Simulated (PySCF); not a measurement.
Cl2F2HMoN, SMILES [Cl][Mo]([F])([Cl])([F])=[NH], multiplicity 1.

Geometry optimised at PBE-D3(BJ)/def2-SVP. The multiplicity is an assumed one; no other spin state was optimised. The structure was generated by enumeration; whether it is a known compound was not checked. The def2 effective core potentials stand for the cores of Mo; spin–orbit coupling is left out.

Level of theory: PySCF with PBE/def2-TZVP.

Symmetry labels are those of the subgroup C2v that the program uses (full group C2v).

List the valence orbital energies around the gap with their symmetry. (The exact figures need the calculation; the answer reports its results.)


| orbital | symmetry | energy (eV) |
|---|---|---|
| HOMO−7 | A1 | -10.40 |
| HOMO−6 | B2 | -10.14 |
| HOMO−5 | B2 | -8.75 |
| HOMO−4 | B1 | -8.72 |
| HOMO−3 | A1 | -8.31 |
| HOMO−2 | B1 | -8.16 |
| HOMO−1 | A2 | -7.97 |
| HOMO | B2 | -7.89 |
| LUMO | A2 | -5.41 |
| LUMO+1 | B2 | -4.01 |
| LUMO+2 | B1 | -3.55 |
| LUMO+3 | A1 | -3.33 |
